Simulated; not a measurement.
# Input and output of a self-consistent single point for BiClO (P4/nmm, 6 atoms in the cell) (unnamed code)

Level of theory: HSE06, default PAW files made with PBE (plane waves; the unnamed code).

Input as run:

Input for the unnamed code:
```yaml
# BiClO
crystal:
  lattice:
    - [3.84667900, 0.00000000, 0.00000000]
    - [0.00000000, 3.84667900, 0.00000000]
    - [0.00000000, 0.00000000, 7.40327200]
  atoms:
    - { symbol: Bi, position: [0.00000000, 0.50000000, 0.83230000] }
    - { symbol: Bi, position: [0.50000000, 0.00000000, 0.16770000] }
    - { symbol: Cl, position: [0.50000000, 0.00000000, 0.65358000] }
    - { symbol: Cl, position: [0.00000000, 0.50000000, 0.34642000] }
    - { symbol: O, position: [0.00000000, 0.00000000, 0.00000000] }
    - { symbol: O, position: [0.50000000, 0.50000000, 0.00000000] }
basis:
  ecutwfc: 420.0
kpoints:
  mp_grid: { grid: [5, 5, 2] }
hamiltonian:
  xc: hse06
  pseudopotentials: { kind: paw }
scf:
  occupations: { method: fixed }
output:
  forces: true
  eigenvalues: true
  stress: true
```

Log, with long lists cut:

```
WARN output.stress: scf.convergence.dr2_threshold = 1e-7 eV (the SCF's general default) is looser than the 6e-10 eV advised for a printed stress (1e-10 eV for …
WARN output.stress: scf.exx.energy_threshold = 1e-6 eV is looser than the 6e-8 eV advised for a stress under a hybrid functional (1e-8 eV for each atom of the …
WARN dft: RAYON_NUM_THREADS=1 ignored (pool sized by the plan → 1); use --threads N
Pseudopotentials: kind: paw
Pseudopotential: Bi, paw, valence charge 15
Pseudopotential: Cl, paw, valence charge 7
Pseudopotential: O, paw, valence charge 6
davidson cushion auto → on  (no smearing: the cushion is to keep the highest requested band from converging to the state above it …
Crystal: 6 atoms, lattice volume = 109.546 Å³
Basis set: ecut = 420 eV, 2145 PW (Γ), exchange–correlation on 54×54×100 points (8 copies of the dense FFT grid, shifted against one another)
Bands: 34, of which v1, the nominal top of the filled ones, is band 28 counted from 1 (27 counted from 0)
Symmetry: 16 space group operations
Space group: P4/nmm (ITA 129), of the structure as read, at distance tolerance 4.8e-5 Å
k-points: 12 of 50
PAW frozen core: Bi, regenerated for the run's functional, and the local potential with it
PAW frozen core: Cl, regenerated for the run's functional, and the local potential with it
PAW frozen core: O, regenerated for the run's functional, and the local potential with it
Initial density: superposition of atomic densities (neutral atoms: chi_scale 0, normalization atom), corrected by the library's trained network
Initial wavefunctions: pseudopotential atomic-orbital guess
Eigensolver: davidson
Functional: x = pbe(κ = 0.804, μ = 0.2195149727645171), c = pbe(β = 0.06672455060314922), warm-up for x = pbe(κ = 0.804, μ = 0.2195149727645171) + 0.25 (exact − pbe) at short range (hse, ω = 0.20786987370883472 Å⁻¹), c = pbe(β = [...]
   [... inner SCF lines left out ...]
SCF 1 stopped early in 3 iterations: F = -28089.314148 eV  dr2 = 4.83e-4
Functional: x = pbe(κ = 0.804, μ = 0.2195149727645171) + 0.25 (exact − pbe) at short range (hse, ω = 0.20786987370883472 Å⁻¹), c = pbe(β = 0.06672455060314922); HSE06 as pw.x's `hse` composes it (authors' and Libxc's form: `xc: wpbeh`)
Exchange kernel: α = 0.2500, screened, ω = 0.2079 Å⁻¹, Wigner–Seitz truncation, v(0) = 1038.2554 eV·Å³, q-mesh 5×5×2, nearest image of the exchange supercell L = 14.81 Å, pair-density grid 20×20×36, without the augmentation charges, whose exchange [...]
SCF 2 stopped early in 7 iterations: F = -28097.407068 eV  dr2 = 5.68e-6
hybrid outer 1: dexx = +1.967e-2 eV, tail = 6.74e-5 eV
Exchange kernel: α = 0.2500, screened, ω = 0.2079 Å⁻¹, Wigner–Seitz truncation, v(0) = 1038.2554 eV·Å³, q-mesh 5×5×2, nearest image of the exchange supercell L = 14.81 Å, pair-density grid 20×20×36, without the augmentation charges, whose exchange [...]
SCF 3 converged in 5 iterations: F = -28097.406529 eV  dr2 = 4.59e-10
hybrid outer 2: dexx = +9.069e-7 eV, tail = 1.67e-8 eV, Δε = 3.21e-3 eV (about 6.66e-5 eV left of the loop's levels), ΔF = 6.17e-4 eV/Å (tail 1.78e-4)
hybrid SCF converged: 2 outer / 12 inner (+3 warm-up), last move |dexx| = 9.07e-7 eV, tail = 1.67e-8 eV
Stability not checked (fock_operator)
Free energy (F): -28097.406529 eV
Frozen-core exchange: fock
Harris-Foulkes:  -28097.406529 eV  (|F-HF|=1.75e-10)
Internal energy: -28097.406529 eV  (E = F + TS)
E sigma→0 (E₀):  -28097.406529 eV
Fermi energy:    7.488938 eV
--- Per-component energies (eV) ---
  E_band       = -284.910821
  E_kinetic    = 1278.012828
  E_local      = -4850.107056  (includes V_loc(G=0)·N_el)
  E_nonlocal   = 1283.858472
  E_hartree    = 1734.324056
  E_xc         = -536.438230
  E_vxc        = -578.374158  (∫ρ·V_xc dr)
  E_exx        = -139.568180  (= α·E_x^exact, valence–valence)
  E_paw        = -22963.728968  (= ΣΔE_a)
  E_vpaw       = -607.816879  (= ΣTr[D̂ρ^β])
  E_aug_tail   = 0.004333  (compensation charges beyond the density's cutoff)
  E_ewald      = -3903.791068
  E_core_change = 0.027284  (= ΣΔE_core)
  E_smearing   = -0.000000  (= −TS)
  E_closure    = -0.000000  (closes the sum)
  Σ components = -28097.406529   (vs F -28097.406529, Δ=0.00e0)
--- Forces (eV/Å), atoms counted from 1 ---
  atom   1  Bi     0.00000000     0.00000000    -0.19835498
  atom   2  Bi     0.00000000     0.00000000     0.19835498
  atom   3  Cl     0.00000000     0.00000000    -0.09206375
  atom   4  Cl     0.00000000     0.00000000     0.09206375
  atom   5  O      0.00000000     0.00000000     0.00000000
  atom   6  O      0.00000000     0.00000000    -0.00000000
  max |Σ_I F_I| component: 2.78e-17 eV/Å
--- Stress (GPa, compression-positive) ---
        3.506618       0.000000       0.000000
        0.000000       3.506618       0.000000
        0.000000       0.000000       3.247987
  P = ⅓ Tr σ = 3.4204 GPa (34.204 kbar)
  The stress holds the Pulay correction. Without it, at fixed plane waves, as pw.x and ABINIT print it: P = 3.2262 GPa
--- Band table (eV; the first three rows and the last of 12) ---
  k-point 0: bands = ["-16.3135", "-16.0114", "-16.0070", "-16.0070", "-15.9671", "-15.9260", "-15.9173", "-15.9173", "-15.9158", "-15.8848", "-13.3185", "-10.4013", "-7.8277", "-7.5514", "-2.5129", "0.5401", "2.0598", "2.0598", "5.1451", "5.1660", [...]
  k-point 1: bands = ["-16.3134", "-16.0114", "-16.0067", "-16.0067", "-15.9670", "-15.9261", "-15.9176", "-15.9176", "-15.9158", "-15.8849", "-13.3152", "-10.4013", "-8.0436", "-7.3227", "-2.4171", "0.2839", "2.0852", "2.0852", "4.9220", "5.1314", [...]
  k-point 2: bands = ["-16.2984", "-16.0232", "-16.0024", "-16.0021", "-15.9770", "-15.9510", "-15.9446", "-15.9178", "-15.9002", "-15.8903", "-12.9919", "-10.6055", "-7.6926", "-7.4421", "-2.7399", "-0.2340", "2.2096", "2.3587", "4.1198", "4.8487", [...]
  k-point 11: bands = ["-16.2889", "-16.2659", "-15.9652", "-15.9581", "-15.9324", "-15.9266", "-15.9168", "-15.9142", "-15.9008", "-15.8987", "-11.5478", "-11.2310", "-7.2070", "-7.1339", "-3.1570", "-2.8127", "1.9310", "2.2500", "3.6162", [...]
```

The run converged, with 15 iterations in all over 3 SCF loops.

The starting cell comes from a database of computed structures (which also holds hypothetical and non-ambient phases and stackings), without a prior relaxation at this level. Its lattice was rescaled by a random factor within 2.5 % of one. Spin-orbit coupling is off. With a pressure of about 3 GPa the cell is away from its equilibrium volume at this level. The unnamed code's pressure includes its estimate of the finite-basis (Pulay) stress.

Cost on one core of a shared machine: roughly 2 min.
